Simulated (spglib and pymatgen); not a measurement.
Space group P-3m1 (No. 164); a = 6.069 Å, b = 6.069 Å, c = 7.930 Å, α = 90.00°, β = 90.00°, γ = 120.00°

```csv
atom,site,symmetry,x,y,z
Rb,2d,3m.,0.6667,0.3333,0.3042
Rb,1a,-3m.,0.0000,0.0000,0.0000
Er,1b,-3m.,0.0000,0.0000,0.5000
V,2d,3m.,0.3333,0.6667,0.2584
O,2d,3m.,0.3333,0.6667,0.0461
O,6i,.m.,0.1746,0.3493,0.3338
```

Do the factor-group analysis of the Γ-point phonons.

Point group -3m, 14 atoms in the primitive cell, 42 modes. Γ = 5A1g + A2g + 6Eg + A1u + 7A2u + 8Eu. Acoustic: A2u + Eu. IR active: 6A2u + 7Eu. Raman active: 5A1g + 6Eg. Silent: A2g + A1u. (Labels as in phonopy's character tables, standard setting.)

Coordinates from mp-1209331 of the Materials Project (computed, not measured). Analysis: spglib and pymatgen, 0.01 Å.
